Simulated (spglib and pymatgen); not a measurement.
**Tm$_{2}$S$_{3}$ in P6₃cm**

Space group P6₃cm (No. 185); a = b = 6.810 Å, c = 18.556 Å, α = β = 90.00°, γ = 120.00°

| atom | site | symmetry | x | y | z |
|---|---|---|---|---|---|
| Tm | 2a | 3.m | 0.0000 | 0.0000 | 0.4551 |
| Tm | 2a | 3.m | 0.0000 | 0.0000 | 0.1575 |
| Tm | 4b | 3.. | 0.3333 | 0.6667 | 0.4911 |
| Tm | 4b | 3.. | 0.3333 | 0.6667 | 0.2923 |
| S | 6c | ..m | 0.3687 | 0.3687 | 0.3952 |
| S | 6c | ..m | 0.3003 | 0.3003 | 0.0521 |
| S | 6c | ..m | 0.3394 | 0.3394 | 0.7240 |

Problem. List all atoms of the conventional cell.

Solution. 30 atoms, in fractional coordinates:

```tsv
atom	x	y	z
Tm	0.0000	0.0000	0.4551
Tm	0.0000	0.0000	0.9551
Tm	0.0000	0.0000	0.1575
Tm	0.0000	0.0000	0.6575
Tm	0.3333	0.6667	0.4911
Tm	0.3333	0.6667	0.9911
Tm	0.6667	0.3333	0.4911
Tm	0.6667	0.3333	0.9911
Tm	0.3333	0.6667	0.2923
Tm	0.3333	0.6667	0.7923
Tm	0.6667	0.3333	0.2923
Tm	0.6667	0.3333	0.7923
S	0.0000	0.3687	0.8952
S	0.0000	0.6313	0.3952
S	0.3687	0.0000	0.8952
S	0.3687	0.3687	0.3952
S	0.6313	0.0000	0.3952
S	0.6313	0.6313	0.8952
S	0.0000	0.3003	0.5521
S	0.0000	0.6997	0.0521
S	0.3003	0.0000	0.5521
S	0.3003	0.3003	0.0521
S	0.6997	0.0000	0.0521
S	0.6997	0.6997	0.5521
S	0.0000	0.3394	0.2240
S	0.0000	0.6606	0.7240
S	0.3394	0.0000	0.2240
S	0.3394	0.3394	0.7240
S	0.6606	0.0000	0.7240
S	0.6606	0.6606	0.2240
```

Structure: Materials Project mp-1193566, relaxed with DFT. Analysis: spglib and pymatgen, 0.01 Å.
